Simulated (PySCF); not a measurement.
Gas-phase reaction: W₂O₆ + N + 2 F₂ = 2 WO₂F₂ + NO₂

Computed with PySCF and rigid-rotor harmonic-oscillator thermochemistry at 1 bar. † marks an energy on the PBE0/def2-TZVP geometry and frequencies. MP2 freezes the core. Open shells (unrestricted): N (multiplicity 4), NO₂ (multiplicity 2); the rest are closed-shell singlets. B3LYP is the form with VWN-RPA correlation. W: scalar-relativistic def2 core potential, no spin-orbit coupling. W₂O₆, WO₂F₂: computed as isolated molecules; such fragments, hydroxides, amides, oligomers or adducts are transient or little studied in the gas. MP2 isn't extrapolated to the basis-set limit; its ΔH°(298 K) is -1298.4 kJ in def2-SVP and -1283.9 kJ in def2-TZVPP. The harmonic model lacks anharmonicity and excited electronic states, which grow with temperature; levels with a mode under 35 cm⁻¹ are left out. Soft modes under 120 cm⁻¹ make the harmonic entropy rough for W₂O₆.

```
level               ΔE electronic, kJ  ΔH°(298 K), kJ  ΔS°(298 K), J/K  ΔG°(1000 K), kJ
------------------  -----------------  --------------  ---------------  ---------------
B3LYP/def2-TZVP†                -1334           -1324              -73            -1245
BLYP/def2-TZVP†                 -1353           -1344              -73            -1264
HF/def2-TZVP†                   -1108           -1098              -73            -1019
MP2/def2-SVP†                   -1308           -1298              -73            -1219
PBE/def2-TZVP†                  -1369           -1360              -73            -1280
PBE0/def2-SVP†                  -1377           -1368              -73            -1288
LDA/def2-TZVP†                  -1445           -1436              -73            -1356
ωB97M-V/def2-TZVP†              -1295           -1286              -73            -1206
ωB97X-V/def2-TZVP†              -1315           -1306              -73            -1226
```
ΔH° is lowest at LDA/def2-TZVP† and highest at HF/def2-TZVP†. No reference value is set beside these.
